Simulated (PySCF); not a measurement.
Gas-phase reaction: 2 CrO2F2 + 3 O2 = 2 CrO3 + 4 FO

Energies from PySCF, thermal terms from the rigid-rotor harmonic-oscillator model, ideal gas at 1 bar. S°(298 K) at PBE0/def2-TZVP differs from the NASA 1993 table for CrO3 (+11 J/mol/K); whether the harmonic model or the table's entry is off was not settled. † marks an energy on the PBE0/def2-TZVP geometry and frequencies; other levels use their own. CCSD(T) freezes the core. 6-31G* has spherical d functions here. Open shells (unrestricted): O2 (multiplicity 3), FO (multiplicity 2, electronic degeneracy 4); the rest are closed-shell singlets. Spin-orbit splitting is ignored; it lowers the true energy and changes the entropy of FO. B3LYP is the form with VWN-RPA correlation. CCSD(T) isn't extrapolated to the basis-set limit; its ΔH°(298 K) is 1520.2 kJ in def2-SVP and 1530.7 kJ in def2-TZVPP. The harmonic model lacks anharmonicity and excited electronic states, which grow with temperature; levels with a mode under 35 cm⁻¹ are left out. Strong static correlation: CrO3. Warning, large T1 diagnostic: CrO2F2, CrO3 (CCSD(T)/def2-TZVPP†).

ΔH° and ΔS° at 298 K: B3LYP/6-31G* 1579 kJ, 204 J/K; B3LYP/def2-TZVP† 1544 kJ, 202 J/K; BLYP/def2-TZVP† 1511 kJ, 202 J/K; CCSD(T)/def2-TZVPP† 1531 kJ, 202 J/K; HF/6-31G* 1539 kJ, 217 J/K.

### Question
With the heat capacities included, give log10 K (1 bar) at 500, 600, 800, 1600, 1800 K from B3LYP/6-31G*, B3LYP/def2-TZVP†, BLYP/def2-TZVP†, CCSD(T)/def2-TZVPP†, HF/6-31G*.

### Answer
| T (K) | B3LYP/6-31G* | B3LYP/def2-TZVP† | BLYP/def2-TZVP† | CCSD(T)/def2-TZVPP† | HF/6-31G* |
|---|---|---|---|---|---|
| 500 | -154.4 | -150.7 | -147.3 | -149.4 | -149.4 |
| 600 | -126.9 | -123.9 | -121.0 | -122.8 | -122.6 |
| 800 | -92.6 | -90.3 | -88.2 | -89.5 | -89.1 |
| 1600 | -41.2 | -40.1 | -39.0 | -39.7 | -39.0 |
| 1800 | -35.5 | -34.6 | -33.6 | -34.2 | -33.4 |
